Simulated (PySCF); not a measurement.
Gas-phase reaction: 2 CS₂ + 6 CH₄ → 4 CH₃SH + C₄H₈ (trans-2-butene)

Computed with PySCF and rigid-rotor harmonic-oscillator thermochemistry at 1 bar. † marks an energy on the PBE0/def2-TZVP geometry and frequencies; other levels use their own. CCSD(T) freezes the core. All species are closed-shell singlets. CCSD(T) isn't extrapolated to the basis-set limit. The harmonic model lacks anharmonicity and excited electronic states, which grow with temperature; levels with a mode under 35 cm⁻¹ are left out. Internal rotation in CH₃SH, C₄H₈ (trans-2-butene) is treated as a harmonic vibration of one conformer, which makes the entropy rough. Warning, large T1 diagnostic: CS₂ (CCSD(T)/def2-SVP†).

ΔH° and ΔS° at 298 K: BLYP/def2-TZVP† 250 kJ, -287 J/K; CCSD(T)/def2-SVP† 155 kJ, -287 J/K; M06-2X/def2-TZVP† 100 kJ, -287 J/K; PBE/def2-SVP 149 kJ, -288 J/K; PBE/def2-TZVP† 163 kJ, -287 J/K; PBE0/def2-QZVP† 89 kJ, -287 J/K.

**Question.** With the heat capacities included, give log10 K (1 bar) at 600, 800, 1200, 1400, 1600 K from BLYP/def2-TZVP†, CCSD(T)/def2-SVP†, M06-2X/def2-TZVP†, PBE/def2-SVP, PBE/def2-TZVP†, PBE0/def2-QZVP†.

**Answer.** 
| T (K) | BLYP/def2-TZVP† | CCSD(T)/def2-SVP† | M06-2X/def2-TZVP† | PBE/def2-SVP | PBE/def2-TZVP† | PBE0/def2-QZVP† |
|---|---|---|---|---|---|---|
| 600 | -36.7 | -28.4 | -23.6 | -27.9 | -29.2 | -22.7 |
| 800 | -31.1 | -24.9 | -21.3 | -24.5 | -25.4 | -20.6 |
| 1200 | -25.3 | -21.1 | -18.7 | -20.8 | -21.5 | -18.2 |
| 1400 | -23.5 | -19.9 | -17.9 | -19.7 | -20.2 | -17.5 |
| 1600 | -22.1 | -19.0 | -17.2 | -18.8 | -19.3 | -16.8 |
